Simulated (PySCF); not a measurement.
Gas-phase reaction: 6 CH3SiH → 2 (CH3)3Si + 3 SiH2 + Si

Method: PySCF energies plus ideal-gas RRHO corrections (1 bar). † marks an energy on the PBE0/def2-TZVP geometry and frequencies; other levels use their own. Open shells (unrestricted): (CH3)3Si (multiplicity 2), Si (multiplicity 3); the rest are closed-shell singlets. Spin-orbit splitting is ignored; it lowers the true energy and changes the entropy of Si. CH3SiH, (CH3)3Si: computed as isolated molecules; such fragments, hydroxides, amides, oligomers or adducts are transient or little studied in the gas.

PBE0/def2-TZVP gives ΔH°(298 K) = 29 kJ.

Q: What do ωB97M-V/def2-TZVP†, r2SCAN/def2-TZVP†, PBE0/def2-QZVP† give?

A: ωB97M-V/def2-TZVP†: 90 kJ; r2SCAN/def2-TZVP†: 2 kJ; PBE0/def2-QZVP†: 30 kJ. For scale, ΔH°(298 K) is 29 kJ at this level, 90 kJ at ωB97M-V/def2-TZVP†, and runs from -96 to 249 kJ over the 19 levels computed († marks an energy on the PBE0/def2-TZVP geometry).
